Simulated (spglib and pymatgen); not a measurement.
BaO10 in P4/mcc

Space group P4/mcc (No. 124); a = b = 6.0479 Å, c = 10.9006 Å, α = β = γ = 90.00°

```
atom  site  symmetry       x       y       z
----  ----  --------  ------  ------  ------
Ba      2b     4/m..  0.0000  0.0000  0.0000
O       4h       4..  0.5000  0.5000  0.0565
O      16n         1  0.4189  0.0677  0.0971
```

Problem. Expand the sites to the full conventional cell.

Solution. 22 atoms, in fractional coordinates:

```
atom       x       y       z
----  ------  ------  ------
Ba    0.0000  0.0000  0.0000
Ba    0.0000  0.0000  0.5000
O     0.5000  0.5000  0.0565
O     0.5000  0.5000  0.4435
O     0.5000  0.5000  0.5565
O     0.5000  0.5000  0.9435
O     0.0677  0.4189  0.4029
O     0.0677  0.4189  0.5971
O     0.0677  0.5811  0.0971
O     0.0677  0.5811  0.9029
O     0.4189  0.0677  0.0971
O     0.4189  0.0677  0.9029
O     0.4189  0.9323  0.4029
O     0.4189  0.9323  0.5971
O     0.5811  0.0677  0.4029
O     0.5811  0.0677  0.5971
O     0.5811  0.9323  0.0971
O     0.5811  0.9323  0.9029
O     0.9323  0.4189  0.0971
O     0.9323  0.4189  0.9029
O     0.9323  0.5811  0.4029
O     0.9323  0.5811  0.5971
```

Coordinates from mp-1182511 of the Materials Project (computed, not measured). (spglib and pymatgen; tolerance 0.01 Å.)
